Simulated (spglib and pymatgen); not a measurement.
# Rb₃CrF₇: one structure

```yaml
crystal:
  lattice:
    - [8.03979, 0.00000, 0.00000]
    - [0.00000, 8.03979, 0.00000]
    - [0.00000, 0.00000, 5.81801]
  atoms:
    - { symbol: Rb, position: [0.19106, 0.69106, 0.50000] }
    - { symbol: Rb, position: [0.80894, 0.30894, 0.50000] }
    - { symbol: Rb, position: [0.30894, 0.19106, 0.50000] }
    - { symbol: Rb, position: [0.69106, 0.80894, 0.50000] }
    - { symbol: Rb, position: [0.50000, 0.50000, 0.00000] }
    - { symbol: Rb, position: [0.00000, 0.00000, 0.00000] }
    - { symbol: Cr, position: [0.00000, 0.50000, 0.00000] }
    - { symbol: Cr, position: [0.50000, 0.00000, 0.00000] }
    - { symbol: F, position: [0.38876, 0.88876, 0.77653] }
    - { symbol: F, position: [0.61124, 0.11124, 0.22347] }
    - { symbol: F, position: [0.11124, 0.38876, 0.77653] }
    - { symbol: F, position: [0.88876, 0.61124, 0.22347] }
    - { symbol: F, position: [0.61124, 0.11124, 0.77653] }
    - { symbol: F, position: [0.38876, 0.88876, 0.22347] }
    - { symbol: F, position: [0.88876, 0.61124, 0.77653] }
    - { symbol: F, position: [0.11124, 0.38876, 0.22347] }
    - { symbol: F, position: [0.00000, 0.00000, 0.50000] }
    - { symbol: F, position: [0.50000, 0.50000, 0.50000] }
    - { symbol: F, position: [0.83621, 0.33621, 0.00000] }
    - { symbol: F, position: [0.16379, 0.66379, 0.00000] }
    - { symbol: F, position: [0.66379, 0.83621, 0.00000] }
    - { symbol: F, position: [0.33621, 0.16379, 0.00000] }
```

Task: Convert this structure to an XYZ file.

Result: 
```xyz
22
Lattice="8.0398 0.0000 0.0000 0.0000 8.0398 0.0000 0.0000 0.0000 5.8180" Properties=species:S:1:pos:R:3 pbc="T T T"
Rb     1.5361     5.5560     2.9090
Rb     6.5037     2.4838     2.9090
Rb     2.4838     1.5361     2.9090
Rb     5.5560     6.5037     2.9090
Rb     4.0199     4.0199     0.0000
Rb     0.0000     0.0000     0.0000
Cr     0.0000     4.0199     0.0000
Cr     4.0199     0.0000     0.0000
F      3.1255     7.1454     4.5179
F      4.9142     0.8943     1.3002
F      0.8943     3.1255     4.5179
F      7.1454     4.9142     1.3002
F      4.9142     0.8943     4.5179
F      3.1255     7.1454     1.3002
F      7.1454     4.9142     4.5179
F      0.8943     3.1255     1.3002
F      0.0000     0.0000     2.9090
F      4.0199     4.0199     2.9090
F      6.7230     2.7031     0.0000
F      1.3168     5.3367     0.0000
F      5.3367     6.7230     0.0000
F      2.7031     1.3168     0.0000
```

Coordinates from mp-20919 of the Materials Project (computed, not measured). Worked out with spglib and pymatgen to 0.01 Å.
